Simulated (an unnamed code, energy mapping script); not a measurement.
# RbGdO2: J from the energies of magnetic orders

How strongly do the moments of RbGdO2 couple under r²SCANh? The plan is to run several orders and fit a Heisenberg model.

Program: the unnamed code. Level of theory: r²SCANh; plane waves, collinear spin, no spin–orbit coupling. Results are calculated unless marked as measured.

### Step 1. The structure

The structure is trigonal, space group R-3m (No. 166). Conventional cell: a = 3.548 Å, b = 3.548 Å, c = 19.580 Å, α = 90.00°, β = 90.00°, γ = 120.00°. Rb has 6 O at 3.02 Å nearest. Gd has 6 O at 2.30 Å nearest. Nearest to O lie 3 Gd at 2.30 Å and 3 Rb at 3.02 Å. Farther neighbours and most contacts between anions are not listed.

As a file:

```cif
data_structure
_symmetry_space_group_name_H-M 'P 1'
_symmetry_Int_Tables_number 1
_cell_length_a 6.8406
_cell_length_b 6.8406
_cell_length_c 6.8406
_cell_angle_alpha 30.061
_cell_angle_beta 30.061
_cell_angle_gamma 30.061
_cell_volume 71.15
loop_
_atom_site_label
_atom_site_type_symbol
_atom_site_fract_x
_atom_site_fract_y
_atom_site_fract_z
_atom_site_occupancy
Rb1 Rb 0.00000 0.00000 0.00000 1
Gd2 Gd 0.50000 0.50000 0.50000 1
O3 O 0.22000 0.22000 0.22000 1
O4 O 0.78000 0.78000 0.78000 1
```

A hybrid functional removes part of the self-interaction of all shells with no element-specific parameter, at many times the cost.

### Step 2. Parallel start in cell A (8 atoms)

Each cell gets its own parallel run on the same mesh, so that most of the mesh error cancels in the differences.

File input.yaml:

```yaml
crystal:
  lattice:
    - [-3.548, 0.0, 0.0]
    - [0.0, 6.145316266, 0.0]
    - [1.774, -1.024219378, -6.526666667]
  atoms:
    - { symbol: Rb, position: [0.0, 0.0, 0.0] }
    - { symbol: Rb, position: [0.5, 0.5, 0.0] }
    - { symbol: Gd, position: [0.25, 0.75, 0.5], spin: 7.0 }
    - { symbol: Gd, position: [0.75, 0.25, 0.5], spin: 7.0 }
    - { symbol: O, position: [0.67, 0.89, 0.34] }
    - { symbol: O, position: [0.17, 0.39, 0.34] }
    - { symbol: O, position: [0.83, 0.61, 0.66] }
    - { symbol: O, position: [0.33, 0.11, 0.66] }
magnetization:
  spin_polarized: true
kpoints:
  mp_grid: { grid: [6, 3, 6] }
hamiltonian:
  xc: r2scanh
scf:
  occupations: { method: fermi_dirac, width: 0.05 }
output:
  eigenvalues: true
```

Command:

```sh
dft run input.yaml --threads 4 --pin off --max-ram 8192MiB --backend cpu --events-out ev --progress --plain --runs-dir out
```

Numbers of over 12 decimals in the logs are rounded to 6 here.

What it wrote:

```text
Engine: dft, aarch64-unknown-linux-gnu
Pseudopotentials: kind: paw
Pseudopotential: Rb, paw, valence charge 9, recommended cutoff 500 eV (meta_gga), Rb.paw
Pseudopotential: Gd, paw, valence charge 18, recommended cutoff 500 eV (meta_gga), Gd.paw
Pseudopotential: O, paw, valence charge 6, recommended cutoff 500 eV (meta_gga), O.paw
Functional definition: r2SCANh
  parameter a = 0.1
  parameter k0 = 0.174
  parameter k1 = 0.065
  parameter a1 = 4.9479
  exchange = (1 - a)*r2scan_x(k0 = k0, k1 = k1, a1 = a1) + a*exact_x
  correlation = r2scan_c
Crystal: 8 atoms, lattice volume = 142.305 Å³
Basis set: ecut = 500 eV, 3623 PW (Γ), exchange–correlation on 108×180×200 points (64 copies of the dense FFT grid, shifted against one another)
Bands: 56, of which v1, the nominal top of the filled ones, is band 39 counted from 1 (38 counted from 0)
Symmetry: 8 space group operations
Space group: R-3m (ITA 166), of the structure as read, at distance tolerance 5.2e-5 Å
Magnetic group: BNS 166.97 (UNI 1327), of the structure as read, at distance tolerance 5.2e-5 Å
k-points: 34 of 108
Non-local potential: Rb, projectors of the file, l = 0: 3, l = 1: 2, l = 2: 2
Non-local potential: Gd, projectors of the file, l = 0: 3, l = 1: 2, l = 2: 2, l = 3: 3
Non-local potential: O, projectors of the file, l = 0: 2, l = 1: 2, l = 2: 1
PAW form: soft (Blöchl's): semilocal exchange-correlation on the pseudo side does not see the compensation charge
PAW frozen core: Rb, regenerated for the run's functional, and the local potential with it (the file was generated under x = pbe(κ = 0.804, μ = 0.219515), c = pbe(β = 0.066725))
PAW frozen core: Gd, regenerated for the run's functional, and the local potential with it (the file was generated under x = pbe(κ = 0.804, μ = 0.219515), c = pbe(β = 0.066725))
PAW frozen core: O, regenerated for the run's functional, and the local potential with it (the file was generated under x = pbe(κ = 0.804, μ = 0.219515), c = pbe(β = 0.066725))
PAW one-centre angular grid: Rb, 302 points (default); XC on 160 Gauss nodes
PAW one-centre angular grid: Gd, 2702 points (default); XC on 224 Gauss nodes
PAW one-centre angular grid: O, 302 points (default); XC on 160 Gauss nodes
Initial density: superposition of atomic densities (chi_scale 0.1, normalization cell, long waves kept (reshape's long-wave potential 0.18 eV rms))
Starting moments: Σ|m| = 14 μB on 2 of 8 sites
Initial wavefunctions: pseudopotential atomic-orbital guess
Functional: x = r2scan, c = r2scan; τ floored in thin density (d = 2e-4 eV/Å³), warm-up for x = 0.9 r2scan + 0.1 exact, c = r2scan; τ floored in thin density (d = 2e-4 eV/Å³)
iter 1 solved again at ethr=6.86e-3 eV; its pass at ethr=1.00e-1 eV (dr2=5.35e0 eV) is discarded
SCF iter   1: F=—  HF=-27523.596549 eV  |F-HF|=—  |Δ(HF+E_count)|=         —  Δρ=1.79e-1 (↑1.79e-1 ↓1.73e-1)  dr2=5.47e0  dr2_τ=9.70e-1  dr2_m=3.90e1  M=14.000 μB ∫|m|=14.117 μB  β_m=1.00  ethr=6.86e-3  ⟨swp⟩=4.9  Hψ=19324  notcnv=0
preconditioner: auto → none  [insulator: Δε(μ)=1.291 eV  Ē_g=12.577 eV  σ=0.050 eV  W_gap=1.00  n_scr=40 (ndim 8)  ℏωp=26.0 eV  f_vac=0.000  D(μ)=0.00/eV (n_scr^D=0)]
SCF iter   2: F=—  HF=-27514.802052 eV  |F-HF|=—  |Δ(HF+E_count)|=    8.79e0  Δρ=4.01e-2 (↑2.24e-2 ↓4.01e-2)  dr2=1.42e0  dr2_τ=1.85e-1  dr2_m=1.01e0  M=14.000 μB ∫|m|=14.161 μB  β_m=1.00  ethr=6.86e-3  ⟨swp⟩=5.0  Hψ=11215  notcnv=0  defer=5
SCF iter   3: F=—  HF=-27520.570447 eV  |F-HF|=—  |Δ(HF+E_count)|=    5.77e0  Δρ=1.11e-2 (↑1.05e-2 ↓1.11e-2)  dr2=3.82e-1  dr2_τ=1.09e-2  dr2_m=5.24e-3  M=14.000 μB ∫|m|=14.094 μB  β_m=1.00  ethr=1.82e-3  ⟨swp⟩=4.5  Hψ=9153  notcnv=0  defer=12
SCF iter   4: F=—  HF=-27527.416134 eV  |F-HF|=—  |Δ(HF+E_count)|=    6.85e0  Δρ=4.99e-3 (↑4.36e-3 ↓4.99e-3)  dr2=7.49e-2  dr2_τ=7.20e-3  dr2_m=2.70e-3  M=14.000 μB ∫|m|=14.085 μB  β_m=0.30  ethr=4.89e-4  ⟨swp⟩=5.2  Hψ=11584  notcnv=0  defer=28
iter 5 solved again at ethr=9.16e-6 eV; its pass at ethr=9.60e-5 eV (dr2=7.15e-3 eV) is discarded
SCF iter   5: F=—  HF=-27530.982705 eV  |F-HF|=—  |Δ(HF+E_count)|=    3.57e0  Δρ=3.16e-3 (↑2.59e-3 ↓3.16e-3)  dr2=7.20e-3  dr2_τ=4.29e-3  dr2_m=7.21e-3  M=14.000 μB ∫|m|=14.104 μB  β_m=0.30  ethr=9.16e-6  ⟨swp⟩=3.0  Hψ=17751  notcnv=0  defer=9
Mixer restart at iter 5: flushing history
spin-set hold released at iteration 5 (site moments contracting): the magnetisation degrees of freedom join the quasi-Newton model from the next iteration; the mixer history was flushed
SCF iter   6: F=—  HF=-27532.862950 eV  |F-HF|=—  |Δ(HF+E_count)|=    1.88e0  Δρ=3.48e-3 (↑3.02e-3 ↓3.48e-3)  dr2=2.78e-3  dr2_τ=2.62e-3  dr2_m=1.14e-2  M=14.000 μB ∫|m|=14.107 μB  β_m=0.64  ethr=9.16e-6  ⟨swp⟩=4.2  Hψ=10729  notcnv=0  defer=6
SCF iter   7: F=—  HF=-27534.947561 eV  |F-HF|=—  |Δ(HF+E_count)|=    2.08e0  Δρ=3.41e-3 (↑3.41e-3 ↓2.43e-3)  dr2=1.87e-2  dr2_τ=1.09e-3  dr2_m=6.87e-3  M=14.000 μB ∫|m|=14.126 μB  β_m=0.69  ethr=3.56e-6  ⟨swp⟩=5.2  Hψ=14108  notcnv=0  defer=6
[...]
SCF iter   9: F=-27534.952065 eV  HF=-27534.951938 eV  |F-HF|=1.27e-4  |Δ(HF+E_count)|=   4.49e-3  Δρ=4.72e-4 (↑3.73e-4 ↓4.72e-4)  dr2=2.14e-4  dr2_τ=2.53e-5  dr2_m=1.76e-4  M=14.000 μB ∫|m|=14.133 μB  ethr=3.56e-6  ⟨swp⟩=5.0  Hψ=11587  notcnv=0  defer=1
SCF 1 stopped early in 9 iterations: F = -27534.952065 eV  dr2 = 2.14e-4
  greatest PAW one-centre occupation: 0.991 electrons in one spin orbital (limit 2), on the Gd atom at site 3 (counted from 0), in its partial waves of l = 3
Initial density: handed on by an earlier stage of this run
Starting moments: Σ|m| = 14 μB on 2 of 8 sites; this step starts from the density that it was given
Initial wavefunctions: those handed on with the density
Functional: x = 0.9 r2scan + 0.1 exact, c = r2scan; τ floored in thin density (d = 2e-4 eV/Å³)
Frozen-core exchange: fock
SCF iter   1: F=—  HF=-27532.386042 eV  |F-HF|=—  |Δ(HF+E_count)|=         —  Δρ=2.17e-3 (↑2.15e-3 ↓2.17e-3)  dr2=2.16e-2  dr2_τ=4.94e-4  dr2_m=2.40e-3  M=14.000 μB ∫|m|=14.165 μB  β_m=0.30  ethr=2.75e-6  ⟨swp⟩=10.0  Hψ=18775  notcnv=0
preconditioner: auto → none  [insulator: Δε(μ)=4.064 eV  Ē_g=15.564 eV  σ=0.050 eV  W_gap=1.00  n_scr=40 (ndim 8)  ℏωp=26.0 eV  f_vac=0.033  D(μ)=0.00/eV (n_scr^D=0)]
SCF iter   2: F=—  HF=-27532.383879 eV  |F-HF|=—  |Δ(HF+E_count)|=   2.16e-3  Δρ=1.45e-3 (↑1.45e-3 ↓1.14e-3)  dr2=3.01e-3  dr2_τ=1.11e-4  dr2_m=1.35e-3  M=14.000 μB ∫|m|=14.172 μB  β_m=0.43  ethr=2.75e-6  ⟨swp⟩=4.1  Hψ=10517  notcnv=0
SCF iter   3: F=—  HF=-27532.382960 eV  |F-HF|=—  |Δ(HF+E_count)|=   9.18e-4  Δρ=5.46e-4 (↑5.46e-4 ↓4.16e-4)  dr2=2.99e-4  dr2_τ=1.90e-5  dr2_m=1.55e-4  M=14.000 μB ∫|m|=14.179 μB  β_m=0.50  ethr=2.75e-6  ⟨swp⟩=3.6  Hψ=9206  notcnv=0  defer=3
SCF iter   4: F=—  HF=-27532.382999 eV  |F-HF|=—  |Δ(HF+E_count)|=   3.86e-5  Δρ=2.37e-4 (↑1.37e-4 ↓2.37e-4)  dr2=1.14e-4  dr2_τ=2.96e-6  dr2_m=2.73e-5  M=14.000 μB ∫|m|=14.182 μB  β_m=0.55  ethr=3.80e-7  ⟨swp⟩=3.8  Hψ=8466  notcnv=0  defer=2
SCF iter   5: F=—  HF=-27532.382985 eV  |F-HF|=—  |Δ(HF+E_count)|=   1.36e-5  Δρ=9.46e-5 (↑9.46e-5 ↓2.49e-5)  dr2=1.22e-5  dr2_τ=4.07e-7  dr2_m=3.81e-6  M=14.000 μB ∫|m|=14.184 μB  β_m=0.65  ethr=1.45e-7  ⟨swp⟩=4.0  Hψ=8388  notcnv=0  defer=7
SCF iter   6: F=-27532.382984 eV  HF=-27532.382984 eV  |F-HF|=7.69e-8  |Δ(HF+E_count)|=   1.32e-6  Δρ=3.90e-5 (↑1.82e-5 ↓3.90e-5)  dr2=6.97e-7  dr2_τ=6.39e-8  dr2_m=1.05e-6  M=14.000 μB ∫|m|=14.186 μB  ethr=1.55e-8  ⟨swp⟩=4.1  Hψ=9522  notcnv=0  defer=6
SCF 2 stopped early in 6 iterations: F = -27532.382984 eV  dr2 = 6.97e-7
  greatest PAW one-centre occupation: 0.993 electrons in one spin orbital (limit 2), on the Gd atom at site 3 (counted from 0), in its partial waves of l = 0
hybrid outer 1: dexx = +3.963e-3 eV, tail = 1.44e-5 eV
Frozen-core exchange: fock
SCF iter   1: F=—  HF=-27532.382865 eV  |F-HF|=—  |Δ(HF+E_count)|=         —  Δρ=2.23e-5 (↑2.23e-5 ↓9.15e-6)  dr2=1.19e-6  dr2_τ=2.29e-8  dr2_m=1.48e-7  M=14.000 μB ∫|m|=14.186 μB  β_m=0.30  ethr=9.24e-8  ⟨swp⟩=7.4  Hψ=10792  notcnv=0
preconditioner: auto → none  [insulator: Δε(μ)=4.007 eV  Ē_g=15.559 eV  σ=0.050 eV  W_gap=1.00  n_scr=40 (ndim 8)  ℏωp=26.0 eV  f_vac=0.035  D(μ)=0.00/eV (n_scr^D=0)]
SCF iter   2: F=—  HF=-27532.382866 eV  |F-HF|=—  |Δ(HF+E_count)|=   1.37e-7  Δρ=1.48e-5 (↑1.48e-5 ↓8.64e-6)  dr2=2.95e-7  dr2_τ=9.84e-9  dr2_m=1.27e-7  M=14.000 μB ∫|m|=14.187 μB  β_m=0.45  ethr=1.50e-9  ⟨swp⟩=4.8  Hψ=8341  notcnv=0  defer=5
SCF iter   3: F=-27532.382866 eV  HF=-27532.382866 eV  |F-HF|=2.07e-8  |Δ(HF+E_count)|=   7.30e-8  Δρ=9.70e-6 (↑3.71e-6 ↓9.70e-6)  dr2=6.88e-8  dr2_τ=4.09e-9  dr2_m=4.66e-8  M=14.000 μB ∫|m|=14.187 μB  ethr=3.76e-10  ⟨swp⟩=4.6  Hψ=8511  notcnv=0  defer=15
SCF 3 converged in 3 iterations: F = -27532.382866 eV  dr2 = 6.88e-8
hybrid outer 2: dexx = +2.568e-7 eV, tail = 2.72e-7 eV, Δε = 1.49e-3 eV (about 2.74e-4 eV left of the loop's levels)
this state was not tested for a lower state beside it, because the functional holds exact exchange (a hybrid, or Hartree-Fock), whose exchange loop this test does not read (fock_operator); the stability check (scf.self_checks: high) cannot read this state: a pseudopotential is PAW: the check reads norm-conserving sets alone
hybrid SCF converged: 2 outer / 9 inner (+9 warm-up), last move |dexx| = 2.57e-7 eV, tail = 2.72e-7 eV
Magnetization: 14.0000 μB (46.0000 up, 32.0000 down)
Absolute magnetization: 14.1872 μB (∫|ρ↑−ρ↓|, with the PAW one-centre terms)
Spin contamination: 0.0222 ħ² per cell (⟨S²⟩ above its minimum at these occupations)
Per-site moments (μB) at R_I (Å): [(0.00221746, 1.245747), (0.00221746, 1.245747), (6.869926, 0.948445), (6.869926, 0.948445), (-0.020542, 0.948445), (-0.020542, 0.948445), (-0.020542, 0.948445), (-0.020542, 0.948445)]
Free energy (F): -27532.382866 eV
Frozen-core exchange: fock
Harris-Foulkes:  -27532.382866 eV  (|F-HF|=2.07e-8)
Internal energy: -27532.382866 eV  (E = F + TS)
E sigma→0 (E₀):  -27532.382866 eV
Fermi energy:    10.506986 eV
--- Per-component energies (eV) ---
  E_band       = -205.506712
  E_kinetic    = 1908.221868
  E_local      = -7894.130830  (includes V_loc(G=0)·N_el)
  E_nonlocal   = 1102.411016
  E_hartree    = 3192.931456
  E_xc         = -912.557606
  E_vxc        = -1178.052447  (∫ρ·V_xc dr)
  E_exx        = -107.096176  (= α·E_x^exact, valence–valence)
  E_paw        = -18826.383732  (= ΣΔE_a)
  E_vpaw       = -379.800374  (= ΣTr[D̂ρ^β])
  E_aug_tail   = 0.004015  (compensation charges beyond the density's cutoff)
  E_vtau       = 64.171329  (kinetic-family band-sum trace: ∫τ·v_τ [+ j·A + Jᵃ·Aᵃ] dr)
  E_ewald      = -5996.117973
  E_core_change = 0.335097  (= ΣΔE_core)
  E_smearing   = -0.000000  (= −TS)
  E_closure    = -0.000000  (closes the sum)
  Σ components = -27532.382866   (vs F -27532.382866, Δ=-3.64e-12)
--- Band table (eV; the first three rows and the last of 68) ---
  k-point 0 ↑: bands = [... 35 lower, 5.8005, 5.8082, 5.9008, 6.3737, 6.9761, 7.1434, 7.8596, 7.9245, ... 13 higher]
  k-point 1 ↑: bands = [... 35 lower, 5.8006, 5.8093, 5.9008, 6.3499, 6.9039, 7.1975, 7.9483, 7.9513, ... 13 higher]
  k-point 2 ↑: bands = [... 35 lower, 5.8009, 5.8108, 5.9008, 6.3038, 6.7957, 7.2710, 7.7588, 7.9941, ... 13 higher]
  k-point 33 ↓: bands = [... 35 lower, 15.3080, 15.3394, 15.4502, 15.4920, 15.4961, 15.5597, 15.6291, 15.6627, ... 13 higher]
```

Run time: 5.3 min. Hardware: 4 threads of Arm Neoverse V1, shared host; peak memory 6.5 GiB; 20 min of CPU time.

Spin moment in the sphere by atom:

| atom | spin moment in the sphere (μB) |
| --- | --- |
| Rb1 | 0.00 |
| Rb2 | 0.00 |
| Gd3 | 6.87 |
| Gd4 | 6.87 |
| O5 | -0.02 |
| O6 | -0.02 |
| O7 | -0.02 |
| O8 | -0.02 |

The run ends ferromagnetic.

### Step 3. Run 2 (compensated +−; cell A, 8 atoms)

This order reverses 4 of the 6 neighbours at 3.55 Å, counted for an average magnetic atom.

input.yaml: that of step 2 with these lines changed.

```diff
@@ -9,3 +9,3 @@
     - { symbol: Gd, position: [0.25, 0.75, 0.5], spin: 7.0 }
-    - { symbol: Gd, position: [0.75, 0.25, 0.5], spin: 7.0 }
+    - { symbol: Gd, position: [0.75, 0.25, 0.5], spin: -7.0 }
     - { symbol: O, position: [0.67, 0.89, 0.34] }
```

What it wrote:

```text
[...]
Crystal: 8 atoms, lattice volume = 142.305 Å³
Basis set: ecut = 500 eV, 3623 PW (Γ), exchange–correlation on 108×180×200 points (64 copies of the dense FFT grid, shifted against one another)
Bands: 56, of which v1, the nominal top of the filled ones, is band 39 counted from 1 (38 counted from 0)
Symmetry: 4 space group operations
[...]
k-points: 34 of 108
[...]
Starting moments: Σ|m| = 14 μB on 2 of 8 sites
Starting magnetic order: antiferromagnet; a translation exchanges its spin sublattices: spin-degenerate at every k-point
[...]
the translation (0.5, 0.5, 0) carries every atom to within crystal.symmetry.tolerance of an atom of its element with the starting moment reversed, but both spin channels are solved: under a hybrid functional one channel is solved only on norm-conserving pseudopotentials (hamiltonian.pseudopotentials.kind)
[...]
SCF iter   9: F=-27534.962853 eV  HF=-27534.962522 eV  |F-HF|=3.31e-4  |Δ(HF+E_count)|=   1.48e-3  Δρ=4.26e-4 (↑4.26e-4 ↓4.24e-4)  dr2=3.37e-5  dr2_τ=2.55e-5  dr2_m=2.25e-4  M=0.000 μB ∫|m|=14.088 μB  ethr=4.30e-8  ⟨swp⟩=3.3  Hψ=18568  notcnv=0
SCF 1 stopped early in 9 iterations: F = -27534.962853 eV  dr2 = 3.37e-5
[...]
Frozen-core exchange: fock
SCF iter   1: F=—  HF=-27532.392301 eV  |F-HF|=—  |Δ(HF+E_count)|=         —  Δρ=2.03e-3 (↑2.03e-3 ↓2.03e-3)  dr2=1.83e-2  dr2_τ=4.54e-4  dr2_m=2.27e-3  M=0.000 μB ∫|m|=14.122 μB  β_m=0.30  ethr=4.32e-7  ⟨swp⟩=12.7  Hψ=22729  notcnv=0
[...]
SCF iter   6: F=-27532.390915 eV  HF=-27532.390916 eV  |F-HF|=1.79e-7  |Δ(HF+E_count)|=   1.82e-6  Δρ=1.81e-5 (↑1.56e-5 ↓1.81e-5)  dr2=5.02e-7  dr2_τ=3.16e-8  dr2_m=2.48e-7  M=0.000 μB ∫|m|=14.131 μB  ethr=1.13e-8  ⟨swp⟩=4.9  Hψ=9762  notcnv=0  defer=16
SCF 2 stopped early in 6 iterations: F = -27532.390915 eV  dr2 = 5.02e-7
[...]
hybrid outer 1: dexx = +4.094e-3 eV, tail = 1.23e-5 eV
Frozen-core exchange: fock
SCF iter   1: F=—  HF=-27532.390789 eV  |F-HF|=—  |Δ(HF+E_count)|=         —  Δρ=1.47e-5 (↑1.47e-5 ↓1.31e-5)  dr2=1.01e-6  dr2_τ=1.86e-8  dr2_m=7.42e-8  M=0.000 μB ∫|m|=14.130 μB  β_m=0.30  ethr=7.86e-8  ⟨swp⟩=8.0  Hψ=11090  notcnv=0
[...]
SCF iter   3: F=-27532.390789 eV  HF=-27532.390789 eV  |F-HF|=7.72e-9  |Δ(HF+E_count)|=   2.14e-9  Δρ=5.14e-6 (↑4.84e-6 ↓5.14e-6)  dr2=3.54e-8  dr2_τ=2.21e-9  dr2_m=1.67e-8  M=0.000 μB ∫|m|=14.130 μB  ethr=2.91e-10  ⟨swp⟩=5.1  Hψ=8469  notcnv=0  defer=43
SCF 3 converged in 3 iterations: F = -27532.390789 eV  dr2 = 3.54e-8
[...]
Magnetization: 0.0000 μB (39.0000 up, 39.0000 down)
Absolute magnetization: 14.1320 μB (∫|ρ↑−ρ↓|, with the PAW one-centre terms)
[...]
Per-site moments (μB) at R_I (Å): [(-5.418080621944185e-9, 1.245747), (-5.418080487809617e-9, 1.245747), (6.869486, 0.948445), (-6.869486, 0.948445), (-0.00706079, 0.948445), (0.00706027, 0.948445), (-0.00706079, 0.948445), (0.00706027, 0.948445)]
Free energy (F): -27532.390789 eV
Frozen-core exchange: fock
[...]
Internal energy: -27532.390789 eV  (E = F + TS)
E sigma→0 (E₀):  -27532.390789 eV
Fermi energy:    10.437927 eV
[...]
--- Band table (eV; the first three rows and the last of 68) ---
  k-point 0 ↑: bands = [... 35 lower, 7.7264, 7.9758, 8.1679, 8.2061, 12.5329, 13.4230, 14.4615, 14.8174, ... 13 higher]
  k-point 1 ↑: bands = [... 35 lower, 7.7459, 7.9303, 8.1557, 8.1971, 12.6571, 13.1087, 14.6735, 15.0125, ... 13 higher]
  k-point 2 ↑: bands = [... 35 lower, 7.7805, 7.9631, 8.1364, 8.1812, 12.7272, 12.8826, 14.8587, 15.3122, ... 13 higher]
  k-point 33 ↓: bands = [... 35 lower, 7.6335, 7.7403, 7.7733, 7.9476, 12.9879, 13.2021, 15.0634, 15.2254, ... 13 higher]
```

Wall time 5.6 min (4 threads); peak memory 6.6 GiB; 21 min of CPU time.

Spin moment in the sphere by atom:

| atom | spin moment in the sphere (μB) |
| --- | --- |
| Rb1 | 0.00 |
| Rb2 | 0.00 |
| Gd3 | 6.87 |
| Gd4 | -6.87 |
| O5 | -0.01 |
| O6 | 0.01 |
| O7 | -0.01 |
| O8 | 0.01 |

The run ends antiferromagnetic, 3.96 meV a magnetic atom below the parallel order of its cell.

### Step 4. Mapping onto a Heisenberg model

Each energy difference is a sum of couplings weighted by the pairs that the order reverses. A few near shells are fitted to the differences by least squares. Energies are those extrapolated to zero occupation width, not the free energies F.

The orders side by side; each is measured from the parallel order in the same cell and on the same mesh:

| order | atoms | energy (meV a magnetic atom) | moments (μB) | moments kept as typed | opposed neighbours at 3.55 Å |
| --- | --- | --- | --- | --- | --- |
| parallel | 8 | 0.00 | 6.87 | yes | 0 |
| compensated +− | 8 | -3.96 | 6.87 | yes | 4 |

The Heisenberg fit (each pair counts twice, positive J is ferromagnetic):

| pair | distance (Å) | neighbours | J (meV) |
| --- | --- | --- | --- |
| Gd–Gd | 3.55 | 6 | -0.495 |

These orders cannot tell some unfitted shells from fitted ones: the value at 3.55 Å holds J(3.55) + J(6.15); other unfitted shells add to the values wholly or in part. No temperature is drawn.

Limits of this fit: one energy difference fixes this value, which holds the part of every shell that the order reverses.

### Step 5. Comparison

The first set of orders, under PBE+U (6 eV), took 2 min of CPU time summed over its finished orders (seed run apart), these 41 min.

| quantity | this set | first set |
| --- | --- | --- |
| J at 3.55 Å, meV | -0.495 | -0.267 |

The coupling that led in the first set goes from -0.267 to -0.495 meV.

### Step 6. Results

* lowest order tried: compensated +−
* largest fitted value (a combination of shells), Gd–Gd at 3.55 Å: -0.495 meV

**Reading.** Of the orders tried, RbGdO2 prefers the order “compensated +−” under r²SCANh, with 4 of 6 neighbours at 3.55 Å opposed. How the layers stack magnetically is not fixed by these couplings. Orders that were not tried, spirals among them, may lie lower. The coupling at 3.55 Å is 1.9 times that of the first set, at 20 times the CPU time. The largest fitted value is -0.50 meV, at 3.55 Å. It is a combination of shells that these orders cannot split, so neither its size nor its sign can be laid on that pair alone. The orders also reverse pairs at 6.15 and 6.84 Å, which are not fitted, so the fitted values hold their part too. No fitted order reverses the pairs at 7.10 Å, so their coupling is unknown and is set to zero in the model. 1 energy difference fixes 1 coupling with none to spare, so the fit tests nothing. Moments change by under 0.1 % against the parallel run of the same cell, so their size stays put. With a near shell that the orders cannot separate, no temperature is given.

[Logs and program files are shortened in this print: banners, set-up blocks, solver, clock and traceback lines can be left out without a mark of their own.]

[Logs are printed without paths, hosts, clocks, repeated set-up lines and the standing remarks that a program may print on its own settings, such as how far it seeks lower states.]

[Hosts, paths, dates, database ids (printed as entryN), source tags and the programs' standing remarks are cut or masked in the printed files.]

[Where a cell is said to come from a database of computed structures, the database is the Materials Project.]
